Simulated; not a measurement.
Job for the program: R-CCSD(T)/cc-pV(T+d)Z on CH6O2Si (SMILES CO[SiH2]O), a point of a torsion scan. Files ending in .json are basis or fitting sets from the Basis Set Exchange.

Input for the program:
```yaml
crystal:
  periodic: [false, false, false]
  atoms:
    - {symbol: C, position_ang: [1.34418033, -0.33998169, 0.05191401]}
    - {symbol: O, position_ang: [0.96514221, 0.98968582, 0.25026564]}
    - {symbol: Si, position_ang: [1.11501174, 2.28296361, -0.69868709]}
    - {symbol: O, position_ang: [2.57006749, 2.20562834, -1.43274990]}
    - {symbol: H, position_ang: [1.81853005, -0.48800532, -0.91864672]}
    - {symbol: H, position_ang: [2.04499880, -0.62784264, 0.83858929]}
    - {symbol: H, position_ang: [0.45676321, -0.97550802, 0.11490740]}
    - {symbol: H, position_ang: [0.08861769, 2.32422097, -1.74426231]}
    - {symbol: H, position_ang: [1.02583549, 3.36311906, 0.26855879]}
    - {symbol: H, position_ang: [2.86200284, 2.88963531, -2.02649626]}
basis:
  gaussian:
    orbitals: cc-pV_T+d_Z.json
magnetization: {spin_polarized: false}
correlation: {method: ccsd_t, electrons: outside_noble_gas}
scf: {lower_state_search: off}
```

The log:

```
WARN dft: RAYON_NUM_THREADS=1 ignored (pool sized by the plan → 1); use --threads N
Functional definition: HF
these checks for a lower state are left out or cut short: stability, starts, cluster_reference, orbital_swaps, neighbouring_geometries, increment
integrals: 0.98 GiB planned
1230 factors; integrals over basis functions are off by at most 9.4e-4 eV
mean field: 0.62 GiB planned
mean field evaluation 1: about -13062.8374 eV, gradient 4.5e1 eV
mean field evaluation 2: about -13063.0442 eV, gradient 4.5e1 eV
mean field evaluation 4: about -13066.8033 eV, gradient 3.4e0 eV
mean field evaluation 8: about -13066.8449 eV, gradient 1.6e-1 eV
mean field -13066.84498782 eV, -480.1976962766 hartree, gradient 1.1e-6 eV, S^2 0.000000; 0 other end points of the search recorded, 0 dependent functions left out
8 core orbitals not correlated
reference -13066.84498782 eV, -480.1976962766 hartree; 13, 13 occupied and 192, 192 virtual orbitals, 1230 factors
second order -21.15276971 eV of doubles, -0.00000000 eV of singles
coupled cluster: 1.43 GiB planned
cycle   1  -21.42014013 eV  change   -2.7e-1 eV  update   9.2e-2
cycle   2  -21.91931677 eV  change   -5.0e-1 eV  update   2.6e-2
cycle   3  -22.02333674 eV  change   -1.0e-1 eV  update   1.3e-2
cycle   4  -22.01090738 eV  change    1.2e-2 eV  update   2.6e-3
cycle   5  -22.01096370 eV  change   -5.6e-5 eV  update   1.2e-3
cycle   6  -22.01159898 eV  change   -6.4e-4 eV  update   3.6e-4
cycle   7  -22.01141654 eV  change    1.8e-4 eV  update   1.5e-4
cycle   8  -22.01135602 eV  change    6.1e-5 eV  update   4.5e-5
cycle   9  -22.01137016 eV  change   -1.4e-5 eV  update   1.7e-5
perturbative correction -0.74967868 eV, -0.0275501834 hartree
Total energy: -13089.60603665 eV, -481.0341493934 hartree
Checks for a lower state left out: stability, starts, cluster_reference, orbital_swaps, neighbouring_geometries, increment
```

Self-consistency was reached.

Cost: roughly 3 core-minutes.
